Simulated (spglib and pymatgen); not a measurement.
## BaNi$_{9}$P$_{5}$: a form to analyse

```cif
data_Ba2Ni18P10
_chemical_formula_sum 'Ba2 Ni18 P10'
_space_group_name_H-M_alt 'P63/mmc'
_space_group_IT_number 194
_space_group_name_Hall '-P 6c 2c'
_cell_length_a 6.46749
_cell_length_b 6.46749
_cell_length_c 10.81923
_cell_angle_alpha 90.000
_cell_angle_beta 90.000
_cell_angle_gamma 120.000
loop_
_atom_site_label
_atom_site_type_symbol
_atom_site_symmetry_multiplicity
_atom_site_Wyckoff_symbol
_atom_site_fract_x
_atom_site_fract_y
_atom_site_fract_z
_atom_site_occupancy
Ba1 Ba 2 a 0.00000 0.00000 0.00000 1
Ni1 Ni 12 k 0.53559 0.07118 0.10754 1
Ni2 Ni 6 h 0.20334 0.40668 0.25000 1
P1 P 6 h 0.35174 0.17587 0.25000 1
P2 P 4 f 0.33333 0.66667 0.06098 1
```

**Question.** Compute the powder pattern for Cu Kα radiation (λ = 1.54184 Å).

**Answer.** Simulated powder pattern, Cu Kα, λ = 1.54184 Å (kinematic, ideal powder, no thermal factors, no anomalous dispersion; the 30 strongest lines at most, above 1 %, up to 2θ = 90°):

```tsv
2θ (°)	I/Imax (%)	hkl
15.82	9.6	(1 0 -1 0)
22.85	25	(1 0 -1 2)
29.46	23	(1 0 -1 3)
31.96	62	(2 0 -2 0)
32.25	73	(1 1 -2 2)
36.12	100	(2 0 -2 2)
36.90	61	(1 0 -1 4)
40.79	6.4	(2 0 -2 3)
42.71	12	(2 1 -3 0)
43.56	16	(2 1 -3 1)
43.63	12	(1 1 -2 4)
44.91	10	(1 0 -1 5)
46.69	40	(2 0 -2 4)
49.55	39	(3 0 -3 1)
49.96	47	(2 1 -3 3)
50.62	12	(0006)
51.80	24	(3 0 -3 2)
53.38	20	(1 0 -1 6)
55.09	77	(2 1 -3 4)
56.95	42	(2 2 -4 0)
58.62	10	(1 1 -2 6)
60.23	6.9	(3 0 -3 4)
62.17	11	(3 1 -4 2)
69.51	8.7	(0008)
72.94	13	(3 0 -3 6)
76.14	6.5	(3 2 -5 2)
79.12	17	(3 2 -5 3)
80.58	8.6	(4 1 -5 2)
80.71	15	(3 0 -3 7)
85.13	9.4	(2 1 -3 8)
```

Structure: Materials Project mp-3202, relaxed with DFT. (spglib and pymatgen; tolerance 0.01 Å.)
